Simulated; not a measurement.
The pair A = AsH3 (SMILES [AsH3]) (first 4 atoms), B = CH3Br (SMILES CBr); geometry from B3LYP-D3(BJ)/def2-TZVP.
(charge 0, multiplicity 1):
```xyz
9

As    -0.2496     0.6289    -0.0738
H     -0.3204    -0.8696    -0.3305
H      1.2625     0.5981     0.0964
H     -0.1438     0.9482    -1.5629
C     -1.3220     0.6732     3.7391
Br     0.0359    -0.7100     3.4577
H     -2.2151     0.1833     4.1106
H     -1.4985     1.1483     2.7803
H     -0.9272     1.3756     4.4646
```

Correlated levels freeze the cores. Filled d and f shells under p-block atoms count as core. MP2 and its Hartree–Fock in aug-cc-pVQZ, aug-cc-pVTZ are density fitted.

Programs: an electronic-structure code (Gaussian orbitals). Each number belongs to the level named beside it.

The counterpoise-corrected interaction energy is E(AB) − E(A in the pair's basis) − E(B in the pair's basis). Total energies (hartree):

| level | AB | A in the pair's basis | B in the pair's basis |
|---|---|---|---|
| HF/aug-cc-pVTZ | -4848.0656924 | -2235.9737052 | -2612.0928475 |
| MP2/aug-cc-pVTZ | -4848.5829598 | -2236.1341105 | -2612.4454702 |
| HF/aug-cc-pVQZ | -4848.0742969 | -2235.9772240 | -2612.0979303 |
| MP2/aug-cc-pVQZ | -4848.6262962 | -2236.1469199 | -2612.4757643 |
| MP2/aug-cc-pVDZ | -4848.3209072 | -2236.0321548 | -2612.2859647 |
| CCSD(T)/aug-cc-pVDZ | -4848.3911156 | -2236.0647894 | -2612.3240168 |

Problem. Work out the counterpoise-corrected interaction energy at the basis-set limit: extrapolate the MP2 correlation part as X⁻³, take Hartree–Fock from the larger set, and add the CCSD(T) − MP2 difference of aug-cc-pVDZ.

Solution. 
1. Differences (1 hartree = 627.509 kcal/mol): HF/aug-cc-pVTZ 0.540; MP2/aug-cc-pVTZ -2.120; HF/aug-cc-pVQZ 0.538; MP2/aug-cc-pVQZ -2.267; MP2/aug-cc-pVDZ -1.749; CCSD(T)/aug-cc-pVDZ -1.449.
2. Correlation parts, MP2 less HF: -2.660 in aug-cc-pVTZ (X = 3), -2.805 in aug-cc-pVQZ (X = 4).
3. Limit (4³·(-2.805) − 3³·(-2.660))/(4³ − 3³) = -2.910; with HF/aug-cc-pVQZ it gives -2.372.
4. CCSD(T) less MP2 in aug-cc-pVDZ: 0.300.
Result: -2.07 kcal/mol, against -2.12 at MP2/aug-cc-pVTZ. It is an estimate of this method's limit, not of the exact value.

The program is a quantum-chemistry and plane-wave code.
